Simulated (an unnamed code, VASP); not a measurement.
# Si (Silicon): VASP beside the unnamed code, part 2 of 2

One calculation is typed for both programs; each brings its own data sets and cutoff. How far apart do they land?

VASP 6.6.1 and the unnamed code.

So far. Step 4 (Comparison): The walks stopped with 0.00 GPa left in the unnamed code and 0.00 GPa in VASP; each walk ends within a tolerance, so the volume difference is uncertain by about these residues over the bulk modulus, most in soft cells.

## Step 5: VASP: relaxation of cell and atoms, PBE with D3(BJ)

Level of this step: PBE with D3(BJ); plane waves and PAW (Si) (VASP).

The relaxed volume is the usual yardstick between codes: its relative difference is about their pressure difference at one cell divided by the bulk modulus.

File INCAR:

```
SYSTEM = Si
PREC = Accurate
ENCUT = 520
EDIFF = 1E-06
NELM = 100
ISMEAR = -1
SIGMA = 0.05
LREAL = .FALSE.
ALGO = Normal
GGA = PE
IVDW = 12
NBANDS = 10
LORBIT = 11
LWAVE = .FALSE.
LCHARG = .FALSE.
KPAR = 2
IBRION = 2
NSW = 60
ISIF = 3
EDIFFG = -0.01
```

File POSCAR:

```
Si
1.0
    0.0000000000      2.7154705000      2.7154705000
    2.7154705000      0.0000000000      2.7154705000
    2.7154705000      2.7154705000      0.0000000000
Si
2
Direct
    0.0000000000      0.0000000000      0.0000000000
    0.2500000000      0.2500000000      0.2500000000
```

File KPOINTS:

```
Automatic mesh
0
Gamma
7 7 7
0 0 0
```

PAW data sets: Si (PBE family, release 64).

Run with:

```console
$ mpirun -np 2 vasp_std
```

Numbers of over 12 decimals in the logs are rounded to 6 here.

The log of the run:

```text
[banner, memory and clock lines left out]
running    2 mpi-ranks, on    1 nodes
[...]
LDA part: xc-table for (Slater+PW92), standard interpolation
 POSCAR, INCAR and KPOINTS ok, starting setup
[...]
entering main loop
       N       E                     dE             d eps       ncg     rms          rms(c)
DAV:   1     0.591935871805E+01    0.59194E+01   -0.33061E+03   400   0.631E+02
DAV:   2    -0.105621209030E+02   -0.16481E+02   -0.16077E+02   520   0.863E+01
DAV:   3    -0.110136381535E+02   -0.45152E+00   -0.45006E+00   532   0.124E+01
DAV:   4    -0.110172653149E+02   -0.36272E-02   -0.36256E-02   488   0.134E+00
[...]
DAV:   9    -0.108354761469E+02   -0.20100E-03   -0.19522E-04   520   0.919E-02    0.583E-02
DAV:  10    -0.108355013836E+02   -0.25237E-04   -0.24262E-05   446   0.303E-02    0.612E-03
DAV:  11    -0.108355017545E+02   -0.37090E-06   -0.15152E-06   528   0.705E-03
   1 F= -.11463735E+02 E0= -.11463708E+02  d E =-.114637E+02
[...]
N       E                     dE             d eps       ncg     rms          rms(c)
DAV:   1    -0.108302613102E+02    0.52401E-02   -0.18572E-02   438   0.644E-01    0.130E-01
DAV:   2    -0.108299422492E+02    0.31906E-03   -0.33854E-04   442   0.106E-01    0.829E-02
DAV:   3    -0.108297776553E+02    0.16459E-03   -0.32943E-04   426   0.781E-02    0.256E-02
DAV:   4    -0.108297785417E+02   -0.88641E-06   -0.55767E-06   444   0.163E-02
   2 F= -.11463980E+02 E0= -.11463948E+02  d E =-.244384E-03
 trial-energy change:   -0.000244  1 .order   -0.000222   -0.001248    0.000803
 step:   0.6236(harm=  0.6083)  dis= 0.00000  next Energy=   -11.464130 (dE=-0.394E-03)
[...]
N       E                     dE             d eps       ncg     rms          rms(c)
DAV:   1    -0.108322672417E+02   -0.24896E-02   -0.25891E-03   438   0.241E-01    0.457E-02
DAV:   2    -0.108322208056E+02    0.46436E-04   -0.46904E-05   444   0.395E-02    0.293E-02
DAV:   3    -0.108321941052E+02    0.26700E-04   -0.45709E-05   424   0.291E-02    0.957E-03
DAV:   4    -0.108321939098E+02    0.19540E-06   -0.72835E-07   288   0.608E-03
   3 F= -.11464133E+02 E0= -.11464103E+02  d E =-.398277E-03
[...]
reached required accuracy - stopping structural energy minimisation
```

From OUTCAR (step 5):

```text
 Edisp (eV)   -0.63420

 Edisp (eV)   -0.63194

  Total       0.00239     0.00239     0.00239     0.00000     0.00000    -0.00000
  in kB       0.09636     0.09636     0.09636     0.00000     0.00000    -0.00000
  external pressure =        0.10 kB  Pullay stress =        0.00 kB

 POSITION                                       TOTAL-FORCE (eV/Angst)
 -----------------------------------------------------------------------------------
      0.00000      0.00000      0.00000        -0.000000     -0.000000     -0.000000
      1.35505      1.35505      1.35505         0.000000      0.000000      0.000000
 -----------------------------------------------------------------------------------
    total drift:                               -0.000000     -0.000000     -0.000000

  FREE ENERGIE OF THE ION-ELECTRON SYSTEM (eV)
  ---------------------------------------------------
  free  energy   TOTEN  =       -11.4641334097 eV

  energy  without entropy=      -11.4640733428  energy(sigma->0) =      -11.46410338

[... 2 parts as in an earlier step ...]

[... 2 further parts left out ...]
[key lines of the parts left out:]
E-fermi :   6.1516
```

## Step 6: unnamed code: relaxation of cell and atoms, PBE with D3(BJ)

The same cell, functional, mesh and smearing now go to the unnamed code, which takes its cutoff from its data sets.

File input.yaml:

```yaml
crystal:
  lattice:
    - [0.0, 2.7154705, 2.7154705]
    - [2.7154705, 0.0, 2.7154705]
    - [2.7154705, 2.7154705, 0.0]
  atoms:
    - { symbol: Si, position: [0.0, 0.0, 0.0] }
    - { symbol: Si, position: [0.25, 0.25, 0.25] }
hamiltonian:
  xc: pbe
  pseudopotentials: { kind: paw }
  dispersion: d3bj
kpoints:
  mp_grid: { grid: [7, 7, 7] }
scf:
  occupations: { method: fermi_dirac, width: 0.05 }
relax:
  f_tol: 0.01
  max_steps: 60
  cell: { stress_tol: 0.05 }
output:
  forces: true
  stress: true
  write_density: true
  write_potential: true
  elf: true
  volumetric_format: npy
```

Run with:

```console
$ dft run input.yaml --threads 4 --pin off --max-ram 9216MiB --backend cpu --events-out ev --progress --plain --runs-dir out
```

The log of the run:

```text
[...]
Crystal: 2 atoms, lattice volume = 40.047 Å³
Basis set: ecut = 420 eV, 749 PW (Γ), exchange–correlation on 54×54×54 points (8 copies of the dense FFT grid, shifted against one another)
Bands: 8, of which v1, the nominal top of the filled ones, is band 4 counted from 1 (3 counted from 0)
Symmetry: 48 space group operations
[...]
k-points: 20 of 343
[...]
-0.000000       0.000000      -0.000289
  P = ⅓ Tr σ = -0.0003 GPa (-0.003 kbar)
--- Band table (eV; the first three rows and the last of 20) ---
[...]
--- Relaxed structure (3 steps of the walk, 3 accepted, 1 SCFs on fresh bases) ---
[...]
cell:  # Å, volume = 39.8495 Å³
    - [0, 2.711010, 2.711010]
    - [2.711010, 0, 2.711010]
    - [2.711010, 2.711010, 0]
  atoms:
    - { symbol: Si, position: [0, 0, 0] }
    - { symbol: Si, position: [0.25, 0.25, 0.25] }
[key lines of the parts left out:]
SCF converged after 4 iterations
Free energy (F): -1272.234178 eV
Fermi energy:    6.546855 eV
```

Run time: 0.67 s. Hardware: 4 threads of Arm Neoverse V2, shared host; peak memory 0.28 GiB; 1.9 s of CPU time.

## Step 7: Differences

What differs besides the data sets and the points named for the pairs above, as far as they apply: VASP leaves aspherical gradient terms in its spheres out (LASPH is not set), the unnamed code keeps them. Total energies have different zeros and are not compared.

The two programs side by side:

```
                                         quantity  unnamed  VASP  difference
                                      volume (Å³)   39.85  39.81     +0.10 %
edge a after relaxation, in the typed setting (Å)   3.834  3.833     +0.03 %
```

The walks stopped with 0.00 GPa left in the unnamed code and 0.01 GPa in VASP; each walk ends within a tolerance, so the volume difference is uncertain by about these residues over the bulk modulus, most in soft cells.

## Step 8: Outcome

| Item | Value |
| --- | --- |
| difference in volume (relaxation of cell and atoms, LDA) | -0.61 % |
| difference in volume (relaxation of cell and atoms, PBE with D3(BJ)) | 0.100 % |

**Reading.** The difference in volume is -0.61 % (relaxation of cell and atoms, LDA), within the 1.2 % picked in this series as the mark of a large difference, as far as the stopping tolerances let one tell. Differences of this kind measure data sets and numerical settings, not the functional's error against experiment.

[Lines on the potential files, build, host, timing and source positions are cut from VASP's logs without a mark.]

[Logs are printed without paths, hosts, clocks, repeated set-up lines and the standing remarks that a program may print on its own settings, such as how far it seeks lower states.]

[Hosts, paths, dates, database ids (printed as entryN), source tags and the programs' standing remarks are cut or masked in the printed files.]
